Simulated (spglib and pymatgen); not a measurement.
Simulated powder pattern, Fe Kα, λ = 1.93735 Å (kinematic, ideal powder, no thermal factors, no anomalous dispersion; the 14 strongest lines at most, above 1 %, up to 2θ = 90°):

```json
[
 {"2θ (°)": "13.41", "I/Imax (%)": "17"},
 {"2θ (°)": "27.00", "I/Imax (%)": "28"},
 {"2θ (°)": "27.03", "I/Imax (%)": "56"},
 {"2θ (°)": "38.58", "I/Imax (%)": "100"},
 {"2θ (°)": "38.61", "I/Imax (%)": "50"},
 {"2θ (°)": "47.74", "I/Imax (%)": "63"},
 {"2θ (°)": "55.74", "I/Imax (%)": "21"},
 {"2θ (°)": "62.95", "I/Imax (%)": "23"},
 {"2θ (°)": "63.00", "I/Imax (%)": "23"},
 {"2θ (°)": "63.02", "I/Imax (%)": "23"},
 {"2θ (°)": "69.79", "I/Imax (%)": "12"},
 {"2θ (°)": "69.84", "I/Imax (%)": "24"},
 {"2θ (°)": "88.99", "I/Imax (%)": "28"},
 {"2θ (°)": "89.03", "I/Imax (%)": "14"}
]
```

### Question
Pick the candidate that matches the pattern.
A. Sm(NiB)2, C2/c (No. 15), a = 8.4654 Å, b = 5.4054 Å, c = 6.7984 Å, α = γ = 90.00°, β = 127.02°
B. Sm(CrB3)2, Immm (No. 71), a = 3.0805 Å, b = 6.5291 Å, c = 8.3029 Å, α = β = γ = 90.00°
C. SmBRh3, Pm-3m (No. 221), a = b = c = 4.2088 Å, α = β = γ = 90.00°
D. SrSmB12, P4/mmm (No. 123), a = b = 4.1442 Å, c = 8.2991 Å, α = β = γ = 90.00°

### Answer
D, SrSmB12, P4/mmm (No. 123), a = b = 4.1442 Å, c = 8.2991 Å, α = β = γ = 90.00°

Other candidates: SmBRh3, DFT-relaxed, Materials Project mp-4982; Sm(CrB3)2, DFT-relaxed, Materials Project mp-1079198; Sm(NiB)2, DFT-relaxed, Materials Project mp-1078891.

Coordinates from mp-1217758 of the Materials Project (computed, not measured). Analysis: spglib and pymatgen, 0.01 Å.
